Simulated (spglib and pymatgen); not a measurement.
The cell below is in an arbitrary setting: basis, origin, orientation and order of atoms are not standard.

```
CELL_PARAMETERS angstrom
      0.00000     4.38133     4.38133
      4.38133     0.00000    -4.38133
      0.00000     4.38133    -4.38133
ATOMIC_POSITIONS crystal
  Ag 0.07950 0.30192 0.54019
  F  0.34081 0.30192 0.27888
  F  0.81819 0.30192 0.80150
  F  0.81819 0.30192 0.27888
  F  0.34081 0.30192 0.80150
  F  0.81819 0.77930 0.80150
  F  0.34081 0.82454 0.27888
  K  0.82950 0.80192 0.29019
  K  0.32950 0.80192 0.79019
  Pd 0.57950 0.30192 0.04019
```

### Question
Find the space group, the conventional cell and the occupied Wyckoff positions.

### Answer
Cubic, point group m-3m, Pearson symbol cF40; the primitive cell holds 10 atoms. Sites, in one of the equivalent choices of origin:

Space group Fm-3m (No. 225); a = 8.7627 Å, b = 8.7627 Å, c = 8.7627 Å, α = 90.00°, β = 90.00°, γ = 90.00°

```csv
atom,site,symmetry,x,y,z
K,8c,-43m,0.2500,0.2500,0.2500
Ag,4b,m-3m,0.5000,0.5000,0.5000
Pd,4a,m-3m,0.0000,0.0000,0.0000
F,24e,4m.m,0.0000,0.0000,0.2387
```

Coordinates from mp-1112279 of the Materials Project (computed, not measured). Analysis: spglib and pymatgen, 0.01 Å.
